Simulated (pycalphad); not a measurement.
CALPHAD calculation (pycalphad, COST 507 light-alloy database (1999)), 1 atm. These are 1990s assessments: newer ones move some temperatures and phases. Phase fractions are per mole of atoms. Diffusion is slow at the low end, where real alloys seldom reach equilibrium.

### Question
Give the equilibrium state of Ti-0.79Ta (at.%) at 257 °C.

### Answer
```
T = 530.00 K, P = 101325 Pa, N = 1 mol of atoms
G = -18278 J/mol, H = 6381 J/mol, S = 46.53 J/(mol K)  (SER reference)
chemical potentials (J/mol): Ti -18232, Ta -24129
phase             fraction      x(Ti)      x(Ta)
HCP_A3              0.9989     0.9931     0.0069
BCC_A2              0.0011     0.0661     0.9339
```

BCC_A2 is bcc; HCP_A3 is hcp.
